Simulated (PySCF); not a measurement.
Bonds broken one at a time in the series Al F-H. Gas-phase values, no solvent. Strings in code marks are SMILES.

The numbers are results of M06-2X/def2-TZVP // PBE0-D3(BJ)/def2-TZVP (PySCF), not measurements. 

```
species                         dipole moment (D)
------------------------------  -----------------
whole molecule (`[F][AlH][F]`)               1.48
radical fragment (`[F][AlH]`)          (withheld)
radical fragment (`[AlH2]`)                  0.68
whole molecule (`[AlH3]`)                    0.00
```

Q: Fill in the missing entries.

A: 
- radical fragment (`[F][AlH]`), dipole moment (D): 1.82
